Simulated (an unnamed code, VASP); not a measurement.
# Si3Ni8Ge5 (random alloy of the MnP-type NiSi-NiGe line, x = 0.625) in two plane-wave programs

One calculation is typed for both programs; each brings its own data sets. How far apart do they land? Of the first pair: The structure shown is the start of the unnamed-code relaxation below; VASP solves that cell, so the two are compared at the walk's first step.

Main program and level: unnamed code; plane waves, with VASP 6.6.1 beside it; PBE.

### Step 1. The starting structure

The cell holds 64 atoms: 32 Ni, 12 Si and 20 Ge. Its edges and angles: a = 10.668 Å, b = 6.838 Å, c = 11.535 Å, α = 90.0°, β = 90.0°, γ = 90.0°. It derives from SiNi (MnP-type NiSi-NiGe), repeated 2×2×2. MnP-type NiSi-NiGe: 64 atoms, 20 of 32 Si sites given to Ge at random, cell and internal coordinates interpolated linearly between the end members (Vegard's rule); (so at first; earlier steps may have moved the atoms), displaced by a Gaussian of 0.02 A. Lattice constants are starting values near those of PBE.

### Step 2. The unnamed code: relaxation, PBE

The unnamed code runs on its default PAW (the set named soft_2) files.

The two programs are compared at the cell with which this relaxation starts, whose forces are those of its first step.

input.yaml reads:

```yaml
crystal:
  lattice:
    - [10.6675, 0.0, 0.0]
    - [0.0, 6.8375, 0.0]
    - [0.0, 0.0, 11.535]
  atoms:
    - { symbol: Ni, position: [0.00695, 0.12321, 0.09283] }
    - { symbol: Ni, position: [0.24409, 0.37753, 0.33976] }
    - { symbol: Ni, position: [0.49937, 0.37277, 0.4068] }
    - { symbol: Ni, position: [0.25343, 0.12928, 0.15268] }
    - { symbol: Si, position: [0.0889, 0.12388, 0.29527] }
    - { symbol: Ge, position: [0.15844, 0.3745, 0.04178] }
    - { symbol: Ge, position: [0.41058, 0.3767, 0.20479] }
    - { symbol: Ge, position: [0.34165, 0.12764, 0.45757] }
    - { symbol: Ni, position: [0.00559, 0.123, 0.59354] }
    - { symbol: Ni, position: [0.24435, 0.37422, 0.84467] }
    - { symbol: Ni, position: [0.4948, 0.37384, 0.90506] }
    - { symbol: Ni, position: [0.25232, 0.12304, 0.65623] }
    - { symbol: Ge, position: [0.08741, 0.12569, 0.79618] }
    - { symbol: Si, position: [0.16189, 0.37444, 0.54176] }
    - { symbol: Ge, position: [0.4091, 0.37995, 0.70679] }
    - { symbol: Ge, position: [0.33831, 0.12556, 0.96034] }
    - { symbol: Ni, position: [0.00413, 0.62681, 0.09427] }
    - { symbol: Ni, position: [0.24544, 0.87166, 0.34314] }
    - { symbol: Ni, position: [0.49571, 0.87672, 0.4077] }
    - { symbol: Ni, position: [0.25565, 0.62584, 0.15778] }
    - { symbol: Si, position: [0.08809, 0.62866, 0.29419] }
    - { symbol: Si, position: [0.15994, 0.87643, 0.04317] }
    - { symbol: Ge, position: [0.41262, 0.87945, 0.21049] }
    - { symbol: Ge, position: [0.33688, 0.62078, 0.45583] }
    - { symbol: Ni, position: [0.0042, 0.62756, 0.5943] }
    - { symbol: Ni, position: [0.24231, 0.8741, 0.84519] }
    - { symbol: Ni, position: [0.49653, 0.87723, 0.90586] }
    - { symbol: Ni, position: [0.25352, 0.62555, 0.65696] }
    - { symbol: Ge, position: [0.08987, 0.62535, 0.79214] }
    - { symbol: Ge, position: [0.16121, 0.87536, 0.54526] }
    - { symbol: Ge, position: [0.41275, 0.87554, 0.70605] }
    - { symbol: Si, position: [0.3383, 0.62624, 0.95683] }
    - { symbol: Ni, position: [0.50326, 0.12513, 0.09268] }
    - { symbol: Ni, position: [0.74741, 0.37369, 0.34587] }
    - { symbol: Ni, position: [0.99686, 0.37674, 0.40435] }
    - { symbol: Ni, position: [0.75422, 0.12717, 0.1546] }
    - { symbol: Si, position: [0.589, 0.1251, 0.29092] }
    - { symbol: Ge, position: [0.66109, 0.37748, 0.04181] }
    - { symbol: Ge, position: [0.91116, 0.37116, 0.20663] }
    - { symbol: Ge, position: [0.83647, 0.12828, 0.45741] }
    - { symbol: Ni, position: [0.50385, 0.12273, 0.59596] }
    - { symbol: Ni, position: [0.74979, 0.36957, 0.84589] }
    - { symbol: Ni, position: [0.99915, 0.37599, 0.90417] }
    - { symbol: Ni, position: [0.75552, 0.12447, 0.6552] }
    - { symbol: Ge, position: [0.58719, 0.12661, 0.79467] }
    - { symbol: Ge, position: [0.65933, 0.37652, 0.54132] }
    - { symbol: Si, position: [0.912, 0.37514, 0.70638] }
    - { symbol: Ge, position: [0.83931, 0.12754, 0.958] }
    - { symbol: Ni, position: [0.50489, 0.6254, 0.09388] }
    - { symbol: Ni, position: [0.74726, 0.87568, 0.34493] }
    - { symbol: Ni, position: [0.99552, 0.86788, 0.40805] }
    - { symbol: Ni, position: [0.758, 0.62629, 0.15608] }
    - { symbol: Ge, position: [0.58924, 0.62465, 0.29333] }
    - { symbol: Si, position: [0.6584, 0.87349, 0.04157] }
    - { symbol: Si, position: [0.91097, 0.87413, 0.20756] }
    - { symbol: Si, position: [0.83917, 0.62789, 0.45707] }
    - { symbol: Ni, position: [0.50801, 0.61945, 0.59263] }
    - { symbol: Ni, position: [0.74779, 0.8824, 0.84332] }
    - { symbol: Ni, position: [0.99618, 0.87434, 0.90856] }
    - { symbol: Ni, position: [0.75336, 0.62699, 0.6557] }
    - { symbol: Ge, position: [0.58711, 0.62592, 0.79417] }
    - { symbol: Si, position: [0.66292, 0.87468, 0.54223] }
    - { symbol: Si, position: [0.91156, 0.8757, 0.70719] }
    - { symbol: Ge, position: [0.83936, 0.62839, 0.95734] }
kpoints:
  mp_grid: { grid: [2, 3, 2] }
hamiltonian:
  xc: pbe
scf:
  occupations: { method: fermi_dirac, width: 0.1 }
output:
  forces: true
relax:
  f_tol: 0.04
  max_steps: 150
  cell: {}
```

Launch:

```console
> dft run input.yaml --threads 11 --pin off --max-ram 102400MiB --backend cuda --events-out ev --progress --plain --runs-dir out
```

Numbers of over 12 decimals in the logs are rounded to 6 here.

The program printed:

```text
Engine: dft, x86_64-unknown-linux-gnu
Pseudopotentials: kind: paw
Pseudopotential: Ni, paw, valence charge 18, recommended cutoff 420 eV (normal), Ni.paw
Pseudopotential: Si, paw, valence charge 4, recommended cutoff 420 eV (normal), Si.paw
Pseudopotential: Ge, paw, valence charge 14, recommended cutoff 420 eV (normal), Ge.paw
Functional definition: PBE
  parameter kappa = 0.804
  parameter beta = 0.066725
  exchange = pbe_x(kappa = kappa, mu = beta*pi^2/3)
  correlation = pbe_c(beta = beta)
device memory: the entry about to start is reckoned to put 31.1 GiB on a device that reports 78.6 GiB free
GPU FFT provider: cuFFT
GPU libraries: cuBLAS 13.8.2, cuFFT 12.4.0, cuSOLVER 12.3.4
Crystal: 64 atoms, lattice volume = 841.352 Å³
Basis set: ecut = 420 eV, 16467 PW (Γ), exchange–correlation on 144×96×160 points (8 copies of the dense FFT grid, shifted against one another)
Bands: 543, of which v1, the nominal top of the filled ones, is band 452 counted from 1 (451 counted from 0)
Symmetry: 1 space group operations
Space group: P1 (ITA 1), of the structure as read, at distance tolerance 9.4e-5 Å
k-points: 8 of 12 (time reversal used)
Non-local potential: Ni, projectors of the file, l = 0: 3, l = 1: 2, l = 2: 3, l = 3: 1
Non-local potential: Si, projectors of the file, l = 0: 2, l = 1: 2, l = 2: 2
Non-local potential: Ge, projectors of the file, l = 0: 2, l = 1: 2, l = 2: 3, l = 3: 1
PAW form: soft (Blöchl's): semilocal exchange-correlation on the pseudo side does not see the compensation charge
PAW one-centre angular grid: Ni, 590 points (default); XC on 64 Gauss nodes
PAW one-centre angular grid: Si, 110 points (default); XC on 64 Gauss nodes
PAW one-centre angular grid: Ge, 590 points (default); XC on 64 Gauss nodes
Initial density: superposition of atomic densities (neutral atoms: chi_scale 0, normalization atom), corrected by the library's trained network
Initial wavefunctions: pseudopotential atomic-orbital guess
GPU buffer pool allocated for 276480 grid points (all kernels)
GPU transforms: local potential and band sums: pruned to the plane-wave sphere, on 72×45×80
Functional: x = pbe(κ = 0.804, μ = 0.219515), c = pbe(β = 0.066725)
SCF iter   1: F=—  HF=-280423.456197 eV  |F-HF|=—  |Δ(HF+E_count)|=         —  Δρ=3.77e-3  dr2=5.93e-2  ethr=1.77e-3  ⟨swp⟩=5.0  Hψ=14834  notcnv=0  defer=129
preconditioner: auto → Kerker (q_TF=auto, 2.761 Å⁻¹)  [metal: Δε(μ)=0.035 eV  Ē_g=13.947 eV  σ=0.100 eV  W_gap=0.09  n_scr=292 (ndim 8)  ℏωp=32.6 eV  f_vac=0.000  D(μ)=15.22/eV (n_scr^D=74)]
SCF iter   2: F=—  HF=-280423.450876 eV  |F-HF|=—  |Δ(HF+E_count)|=   5.32e-3  Δρ=1.82e-3  dr2=2.12e-2  ethr=6.56e-6  ⟨swp⟩=2.0  Hψ=7202  notcnv=0  defer=178
SCF iter   3: F=—  HF=-280423.456167 eV  |F-HF|=—  |Δ(HF+E_count)|=   5.29e-3  Δρ=4.11e-4  dr2=3.67e-3  ethr=2.34e-6  ⟨swp⟩=2.2  Hψ=5445  notcnv=0  defer=178
SCF iter   4: F=—  HF=-280423.461238 eV  |F-HF|=—  |Δ(HF+E_count)|=   5.07e-3  Δρ=1.44e-4  dr2=6.40e-4  ethr=4.06e-7  ⟨swp⟩=1.6  Hψ=4632  notcnv=0  defer=178
SCF iter   5: F=—  HF=-280423.450142 eV  |F-HF|=—  |Δ(HF+E_count)|=   1.11e-2  Δρ=6.03e-5  dr2=1.08e-4  ethr=7.08e-8  ⟨swp⟩=2.2  Hψ=5605  notcnv=0  defer=178
SCF iter   6: F=—  HF=-280423.456855 eV  |F-HF|=—  |Δ(HF+E_count)|=   6.71e-3  Δρ=3.27e-5  dr2=2.10e-5  ethr=1.20e-8  ⟨swp⟩=2.0  Hψ=5089  notcnv=0  defer=178
SCF iter   7: F=—  HF=-280423.456844 eV  |F-HF|=—  |Δ(HF+E_count)|=   1.01e-5  Δρ=1.37e-5  dr2=2.20e-6  ethr=2.32e-9  ⟨swp⟩=2.0  Hψ=6046  notcnv=0  defer=178
SCF iter   8: F=—  HF=-280423.456844 eV  |F-HF|=—  |Δ(HF+E_count)|=   3.20e-7  Δρ=4.45e-6  dr2=3.38e-7  ethr=2.43e-10  ⟨swp⟩=2.0  Hψ=6542  notcnv=0  defer=178
SCF iter   9: F=-280423.456844 eV  HF=-280423.456844 eV  |F-HF|=1.20e-7  |Δ(HF+E_count)|=   3.81e-8  Δρ=2.04e-6  dr2=9.73e-8  ethr=1.11e-11  ⟨swp⟩=4.0  Hψ=12672  notcnv=0
SCF 1 converged in 9 iterations: F = -280423.456844 eV  dr2 = 9.73e-8
  greatest PAW one-centre occupation: 1.001 electrons in one spin orbital (limit 2), on the Ni atom at site 56 (counted from 0), in its partial waves of l = 1
relax step   1: F+E_penalty+E_count = -280423.45684401 eV  Δ(F+E_penalty+E_count) = +0.000e0 eV  max|allowed force component| = 8.915e-1 eV/Å  Δτ_max = 0.0000 Å  P = -0.104 GPa  Ω = 841.352 Å³  (9 SCF iters, dr2 threshold 1.00e-7 eV, accepted)
device memory: the entry about to start is reckoned to put 30.0 GiB (of the 31.1 GiB reckoned in all, the device holds 1.1 GiB already) on a device that reports 77.4 GiB free
GPU FFT provider: cuFFT
GPU libraries: cuBLAS 13.8.2, cuFFT 12.4.0, cuSOLVER 12.3.4
Crystal: 64 atoms, lattice volume = 842.803 Å³
Basis set: ecut = 420 eV, 16507 PW (Γ), exchange–correlation on 144×96×160 points (8 copies of the dense FFT grid, shifted against one another)
Initial density: handed on by an earlier stage of this run
Initial wavefunctions: those handed on with the density
[...]
--- Relaxed structure (5 steps of the walk, 5 accepted, 1 SCFs on fresh bases) ---
  F+E_penalty+E_count = -280424.73863514 eV   max|allowed force component| = 9.105e-3 eV/Å   (the final SCF, on the basis selected at the relaxed cell)
  cell:  # Å, volume = 842.5020 Å³
    - [10.759799, 0.00179869, -0.00122036]
    - [0.0011529, 6.727930, -0.00164655]
    - [-0.0013196, -0.00277776, 11.638188]
  atoms:
    - { symbol: Ni, position: [0.0041582, 0.108417, 0.099465] }
    - { symbol: Ni, position: [0.236975, 0.375326, 0.342626] }
    - { symbol: Ni, position: [0.500835, 0.364490, 0.403089] }
    - { symbol: Ni, position: [0.244465, 0.118701, 0.157672] }
    - { symbol: Si, position: [0.088372, 0.122278, 0.292444] }
    - { symbol: Ge, position: [0.153319, 0.376129, 0.042540] }
    - { symbol: Ge, position: [0.404121, 0.371460, 0.208018] }
    - { symbol: Ge, position: [0.341183, 0.126353, 0.457827] }
    - { symbol: Ni, position: [0.00176482, 0.134823, 0.597796] }
    - { symbol: Ni, position: [0.250937, 0.385340, 0.847127] }
    - { symbol: Ni, position: [0.495952, 0.384472, 0.907253] }
    - { symbol: Ni, position: [0.249611, 0.137941, 0.652098] }
    - { symbol: Ge, position: [0.095100, 0.127972, 0.792266] }
    - { symbol: Si, position: [0.153963, 0.377272, 0.537444] }
    - { symbol: Ge, position: [0.409612, 0.376771, 0.705707] }
    - { symbol: Ge, position: [0.344549, 0.125178, 0.960940] }
    - { symbol: Ni, position: [0.00492737, 0.641749, 0.098073] }
    - { symbol: Ni, position: [0.238931, 0.874852, 0.342197] }
    - { symbol: Ni, position: [0.503574, 0.885368, 0.406649] }
    - { symbol: Ni, position: [0.249616, 0.631396, 0.154845] }
    - { symbol: Si, position: [0.091503, 0.627339, 0.287778] }
    - { symbol: Si, position: [0.159058, 0.873768, 0.039744] }
    - { symbol: Ge, position: [0.405937, 0.878680, 0.212280] }
    - { symbol: Ge, position: [0.344345, 0.623834, 0.456219] }
    - { symbol: Ni, position: [-0.00306777, 0.616918, 0.593615] }
    - { symbol: Ni, position: [0.247243, 0.865514, 0.850456] }
    - { symbol: Ni, position: [0.496990, 0.867600, 0.909722] }
    - { symbol: Ni, position: [0.249555, 0.614121, 0.652138] }
    - { symbol: Ge, position: [0.090152, 0.623127, 0.789098] }
    - { symbol: Ge, position: [0.152863, 0.874218, 0.542824] }
    - { symbol: Ge, position: [0.401605, 0.874890, 0.708523] }
    - { symbol: Si, position: [0.341996, 0.626568, 0.963845] }
    - { symbol: Ni, position: [0.508796, 0.118423, 0.096594] }
    - { symbol: Ni, position: [0.748841, 0.376418, 0.344723] }
    - { symbol: Ni, position: [0.999387, 0.384483, 0.404052] }
    - { symbol: Ni, position: [0.752079, 0.107882, 0.158080] }
    - { symbol: Si, position: [0.596636, 0.124484, 0.290406] }
    - { symbol: Ge, position: [0.657122, 0.376977, 0.045091] }
    - { symbol: Ge, position: [0.907277, 0.375806, 0.206477] }
    - { symbol: Ge, position: [0.846423, 0.125480, 0.457922] }
    - { symbol: Ni, position: [0.507596, 0.114814, 0.592864] }
    - { symbol: Ni, position: [0.750571, 0.374800, 0.842286] }
    - { symbol: Ni, position: [0.993872, 0.374802, 0.904117] }
    - { symbol: Ni, position: [0.757627, 0.115682, 0.656388] }
    - { symbol: Ge, position: [0.593654, 0.124568, 0.792976] }
    - { symbol: Ge, position: [0.658639, 0.375519, 0.543232] }
    - { symbol: Si, position: [0.904000, 0.374767, 0.709310] }
    - { symbol: Ge, position: [0.843744, 0.122099, 0.961076] }
    - { symbol: Ni, position: [0.501747, 0.631513, 0.092574] }
    - { symbol: Ni, position: [0.748847, 0.873908, 0.345810] }
    - { symbol: Ni, position: [0.995794, 0.864915, 0.401224] }
    - { symbol: Ni, position: [0.754168, 0.642502, 0.155213] }
    - { symbol: Ge, position: [0.593655, 0.624914, 0.292059] }
    - { symbol: Si, position: [0.656454, 0.873696, 0.038108] }
    - { symbol: Si, position: [0.909050, 0.874459, 0.214673] }
    - { symbol: Si, position: [0.841303, 0.625470, 0.458675] }
    - { symbol: Ni, position: [0.507984, 0.637061, 0.591012] }
    - { symbol: Ni, position: [0.750213, 0.876272, 0.842846] }
    - { symbol: Ni, position: [1.000476, 0.876508, 0.906007] }
    - { symbol: Ni, position: [0.759752, 0.635737, 0.652503] }
    - { symbol: Ge, position: [0.596864, 0.626989, 0.789240] }
    - { symbol: Si, position: [0.662518, 0.875436, 0.537930] }
    - { symbol: Si, position: [0.910211, 0.876774, 0.709120] }
    - { symbol: Ge, position: [0.844237, 0.629107, 0.959777] }
```

Elapsed: 14 s, on 1 × NVIDIA H100 80GB HBM3 with 11 threads of AMD EPYC 7R13 (Zen 3), shared host; peak memory 1.5 GiB.

Reading the cycles: dr2 is the Hartree energy of the density residual (eV), the measure of convergence; HF is the Harris–Foulkes estimate of the energy, which meets the free energy F at convergence.

(Part 1 of 2 ends here.)

[Lines on the potential files, build, host, timing and source positions are cut from VASP's logs without a mark.]

[Logs are printed without paths, hosts, clocks, repeated set-up lines and the standing remarks that a program may print on its own settings, such as how far it seeks lower states.]

[Hosts, paths, dates, database ids (printed as entryN), source tags and the programs' standing remarks are cut or masked in the printed files.]

[VASP runs that did not converge can be left out without a line of their own.]
